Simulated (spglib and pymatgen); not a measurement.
**Ca(Al₂Cu)₄ in I4/mmm**

Space group I4/mmm (No. 139); a = 8.766 Å, b = 8.766 Å, c = 5.099 Å, α = 90.00°, β = 90.00°, γ = 90.00°

```tsv
atom	site	symmetry	x	y	z
Ca	2a	4/mmm	0.0000	0.0000	0.0000
Al	8i	m2m.	0.0000	0.3484	0.0000
Al	8j	m2m.	0.0000	0.2211	0.5000
Cu	8f	..2/m	0.2500	0.2500	0.2500
```

Task: Generate every atomic position in the conventional cell.

Result: 26 atoms, in fractional coordinates:

| atom | x | y | z |
|---|---|---|---|
| Ca | 0.0000 | 0.0000 | 0.0000 |
| Ca | 0.5000 | 0.5000 | 0.5000 |
| Al | 0.0000 | 0.3484 | 0.0000 |
| Al | 0.0000 | 0.6516 | 0.0000 |
| Al | 0.1516 | 0.5000 | 0.5000 |
| Al | 0.3484 | 0.0000 | 0.0000 |
| Al | 0.5000 | 0.1516 | 0.5000 |
| Al | 0.5000 | 0.8484 | 0.5000 |
| Al | 0.6516 | 0.0000 | 0.0000 |
| Al | 0.8484 | 0.5000 | 0.5000 |
| Al | 0.0000 | 0.2211 | 0.5000 |
| Al | 0.0000 | 0.7789 | 0.5000 |
| Al | 0.2211 | 0.0000 | 0.5000 |
| Al | 0.2789 | 0.5000 | 0.0000 |
| Al | 0.5000 | 0.2789 | 0.0000 |
| Al | 0.5000 | 0.7211 | 0.0000 |
| Al | 0.7211 | 0.5000 | 0.0000 |
| Al | 0.7789 | 0.0000 | 0.5000 |
| Cu | 0.2500 | 0.2500 | 0.2500 |
| Cu | 0.2500 | 0.2500 | 0.7500 |
| Cu | 0.2500 | 0.7500 | 0.2500 |
| Cu | 0.2500 | 0.7500 | 0.7500 |
| Cu | 0.7500 | 0.2500 | 0.2500 |
| Cu | 0.7500 | 0.2500 | 0.7500 |
| Cu | 0.7500 | 0.7500 | 0.2500 |
| Cu | 0.7500 | 0.7500 | 0.7500 |

Coordinates from mp-10877 of the Materials Project (computed, not measured). (spglib and pymatgen; tolerance 0.01 Å.)
